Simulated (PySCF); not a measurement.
Lewis adducts of Ga(H)3. Isolated molecules, 0 K electronic values unless said otherwise. One relaxed conformer stands for each flexible species; it need not be the lowest. Strings in code marks are SMILES.

Level of theory: ωB97X-D3(BJ)/def2-TZVP // PBE0-D3(BJ)/def2-SVP in PySCF. All candidates: neutral, multiplicity 1. Excitations are Tamm–Dancoff values on a coarser integration grid. The basis has no diffuse functions, so Rydberg states are missing or too high.

T1 excitation (TDA): 4.41 eV
HOMO–LUMO gap: 9.78 eV
S1 excitation (TDA): 5.68 eV

Question: Identify which member has these values.
A) [Ga(H)3(H2S)]
B) [Ga(H)3(pyridine)]
C) [Ga(H)3(CH3OH)]
D) [Ga(H)3(O(CH3)2)]

Answer: B, [Ga(H)3(pyridine)]. The others give [Ga(H)3(CH3OH)]: 6.24 eV, 11.74 eV, 6.61 eV; [Ga(H)3(O(CH3)2)]: 6.37 eV, 12.08 eV, 6.79 eV; [Ga(H)3(H2S)]: 6.14 eV, 11.97 eV, 6.62 eV
